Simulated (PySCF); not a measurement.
Ligands exchanged one at a time, Al SiH3-H. Isolated molecules, 0 K electronic values unless said otherwise. Strings in code marks are SMILES.

Level of theory: PBE-D3(BJ)/def2-TZVP in PySCF. 

```
species                                                 S1 oscillator strength  LUMO (eV)
------------------------------------------------------  ----------------------  ---------
0 of 3 SiH3 replaced by H (`[SiH3][Al]([SiH3])[SiH3]`)                   0.000      -3.36
1 of 3 SiH3 replaced by H                                                0.000      -3.16
2 of 3 SiH3 replaced by H                                                0.005      -2.89
3 of 3 SiH3 replaced by H (`[AlH3]`)                                         –      -2.54
```
